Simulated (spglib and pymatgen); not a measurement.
The cell below is in an arbitrary setting: basis, origin, orientation and order of atoms are not standard.

```cif
data_Lu8O20Si4
_chemical_formula_sum 'Lu8 O20 Si4'
_space_group_name_H-M_alt 'P 1'
_space_group_IT_number 1
_cell_length_a 7.81237
_cell_length_b 14.16768
_cell_length_c 12.28490
_cell_angle_alpha 135.666
_cell_angle_beta 49.565
_cell_angle_gamma 155.060
loop_
_space_group_symop_operation_xyz
  'x, y, z'
loop_
_atom_site_label
_atom_site_type_symbol
_atom_site_fract_x
_atom_site_fract_y
_atom_site_fract_z
_atom_site_occupancy
Lu1 Lu 0.21529 0.61198 0.74325 1
Lu2 Lu 0.72329 0.86598 0.24325 1
Lu3 Lu 0.21529 0.50638 0.91825 1
Lu4 Lu 0.45629 0.36068 0.54895 1
Lu5 Lu 0.48229 0.01168 0.61255 1
Lu6 Lu 0.45629 0.99868 0.11255 1
Lu7 Lu 0.72329 0.76038 0.41825 1
Lu8 Lu 0.48229 0.37368 0.04895 1
O1 O 0.95229 0.22568 0.21675 1
O2 O 0.77469 0.96888 0.47825 1
O3 O 0.27029 0.86038 0.90355 1
O4 O 0.98629 0.74268 0.71675 1
O5 O 0.27029 0.31298 0.75795 1
O6 O 0.98629 0.14668 0.94475 1
O7 O 0.16389 0.40348 0.68325 1
O8 O 0.95229 0.62968 0.44475 1
O9 O 0.66829 0.51198 0.25795 1
O10 O 0.11489 0.49458 0.51875 1
O11 O 0.38729 0.18928 0.25455 1
O12 O 0.16389 0.66348 0.97825 1
O13 O 0.55129 0.27128 0.75455 1
O14 O 0.82369 0.84898 0.01875 1
O15 O 0.55129 0.18308 0.90695 1
O16 O 0.38729 0.10108 0.40695 1
O17 O 0.66829 0.05938 0.40355 1
O18 O 0.77469 0.70888 0.18325 1
O19 O 0.82369 0.87778 0.64275 1
O20 O 0.11489 0.52338 0.14275 1
Si1 Si 0.78349 0.21778 0.38785 1
Si2 Si 0.78349 0.46878 0.27365 1
Si3 Si 0.15509 0.15458 0.77365 1
Si4 Si 0.15509 0.90358 0.88785 1
```

**Question.** Determine the space group and list the independent atoms.

**Answer.** Monoclinic, point group 2/m, Pearson symbol mS64; the primitive cell holds 32 atoms. Sites, in one of the equivalent choices of origin:

Space group C2/c (No. 15); a = 14.168 Å, b = 6.589 Å, c = 10.132 Å, α = 90.00°, β = 122.08°, γ = 90.00°

```
atom  site  symmetry       x       y       z
----  ----  --------  ------  ------  ------
Lu      8f         1  0.1403  0.3770  0.3375
Lu      8f         1  0.4628  0.2435  0.0318
Si      8f         1  0.3174  0.4071  0.1929
O       8f         1  0.0175  0.4027  0.3975
O       8f         1  0.2024  0.0728  0.4380
O       8f         1  0.2009  0.3495  0.1772
O       8f         1  0.0880  0.0085  0.6360
O       8f         1  0.3797  0.2090  0.1738
```

Structure: Materials Project mp-16969, relaxed with DFT. Analysis: spglib and pymatgen, 0.01 Å.
